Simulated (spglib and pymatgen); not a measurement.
The cell below is in an arbitrary setting: basis, origin, orientation and order of atoms are not standard.

```xyz
9
Lattice="10.6122 -6.1270 4.2422 -3.5374 6.1270 -4.2422 7.0748 0.0000 4.2422" Properties=species:S:1:pos:R:3 pbc="T T T"
Ge     8.4420    -2.4510     4.1574
Ge    11.9796    -0.4087     4.1574
Ge     8.4421     1.6336     2.0363
Li    11.1563    -3.0675     4.1574
Li     0.5440     0.2076    -0.0848
Li     3.0138     1.6336    -0.0848
Tb    -0.6771     5.1745    -2.2059
Tb     6.3977    -1.9074     2.0363
Tb     5.4560     1.6336     2.0363
```

### Question
Find the space group, the conventional cell and the occupied Wyckoff positions.

### Answer
Hexagonal, point group -6m2, Pearson symbol hP9; the primitive cell holds 9 atoms. Sites, in one of the equivalent choices of origin:

Space group P-62m (No. 189); a = b = 7.075 Å, c = 4.242 Å, α = β = 90.00°, γ = 120.00°

| atom | site | symmetry | x | y | z |
|---|---|---|---|---|---|
| Li | 3g | m2m | 0.7673 | 0.7673 | 0.5000 |
| Tb | 3f | m2m | 0.0000 | 0.5779 | 0.0000 |
| Ge | 1a | -62m | 0.0000 | 0.0000 | 0.0000 |
| Ge | 2d | -6.. | 0.3333 | 0.6667 | 0.5000 |

Structure: Materials Project mp-1078961, relaxed with DFT. By spglib and pymatgen, symprec 0.01 Å.
